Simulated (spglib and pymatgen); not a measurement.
Space group I4/mmm (No. 139); a = b = 4.3728 Å, c = 16.3669 Å, α = β = γ = 90.00°

```
atom  site  symmetry       x       y       z
----  ----  --------  ------  ------  ------
La      4e       4mm  0.0000  0.0000  0.3228
Sc      4c      mmm.  0.0000  0.5000  0.0000
Ge      4e       4mm  0.0000  0.0000  0.1185
```

### Question
What layers does a cut along (101) meet, and what is the surface unit cell?

### Answer
Surface mesh 4.373 Å × 8.748 Å, angle 104.5°, area 37.04 Å². The stacking repeats (up to a lateral shift) every 4.225 Å. Layers (atoms within 0.1 Å grouped), per mesh:

```
layer  height (Å)  atoms  gap to next (Å)
-----  ----------  -----  ---------------
1            0.00     Ge             0.50
2            0.50     Sc             0.50
3            1.00     Ge             0.86
4            1.86     La             0.75
5            2.61     Sc             0.75
6            3.36     La             0.86
```

Coordinates from mp-1077837 of the Materials Project (computed, not measured). Worked out with spglib and pymatgen to 0.01 Å.
